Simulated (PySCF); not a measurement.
Gas-phase reaction: C₄H₈ (trans-2-butene) + 4 HCHO (formaldehyde) ⇌ 4 CH₃CHO (ethanal)

Energies from PySCF (xtb for GFN2), thermal terms from the rigid-rotor harmonic-oscillator model, ideal gas at 1 bar. Table values come from the NASA 1993 polynomials. † marks an energy on the PBE0/def2-TZVP geometry and frequencies; other levels use their own. MP2 and CCSD(T) freeze the core. 6-31G* has spherical d functions here. All species are closed-shell singlets. MP2 isn't extrapolated to the basis-set limit. CCSD(T) isn't extrapolated to the basis-set limit. The table's entry may be an old estimate for C₄H₈ (trans-2-butene) (not checked at source).

| level | ΔH°(298 K), kJ |
|---|---|
| table | -219.4 |
| BLYP/def2-TZVP† | (withheld) |
| CCSD(T)/def2-SVP† | -202.3 |
| GFN2-xTB | -277.1 |
| HF/6-31G* | (withheld) |
| M06-2X/def2-TZVP† | -222.7 |
| MP2/def2-TZVPP† | -217.3 |
| PBE/def2-SVP | (withheld) |
| PBE0/def2-QZVP† | (withheld) |
| ωB97X-V/def2-TZVP† | -234.2 |

### Question
Fill in the missing entries.

### Answer

- BLYP/def2-TZVP†, ΔH°(298 K), kJ: -199.7
- HF/6-31G*, ΔH°(298 K), kJ: -219.1
- PBE/def2-SVP, ΔH°(298 K), kJ: -243.3
- PBE0/def2-QZVP†, ΔH°(298 K), kJ: -242.0
